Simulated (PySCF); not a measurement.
Gas-phase reaction: 3 GaH + 5 NH3 → 3 GaH3.NH3 + N2

Computed with PySCF and rigid-rotor harmonic-oscillator thermochemistry at 1 bar. † marks an energy on the PBE0/def2-TZVP geometry and frequencies; other levels use their own. CCSD(T) freezes the core. All species are closed-shell singlets. B3LYP is the form with VWN-RPA correlation. Ga: all electrons, no relativistic terms. Adducts (GaH3.NH3) have no counterpoise correction, and HF, PBE, BLYP, B3LYP and PBE0 lack dispersion. GaH, GaH3.NH3: computed as isolated molecules; such fragments, hydroxides, amides, oligomers or adducts are transient or little studied in the gas. CCSD(T) isn't extrapolated to the basis-set limit.

LDA/def2-TZVP† gives ΔH°(298 K) = -493 kJ.

### Question
What do B3LYP/def2-TZVP†, PBE0/def2-TZVP, CCSD(T)/def2-SVP† give?

### Answer
B3LYP/def2-TZVP†: -327 kJ; PBE0/def2-TZVP: -393 kJ; CCSD(T)/def2-SVP†: -524 kJ. For scale, ΔH°(298 K) is -493 kJ at this level, -409 kJ at ωB97M-V/def2-TZVP†, and runs from -577 to -168 kJ over the 20 levels computed.
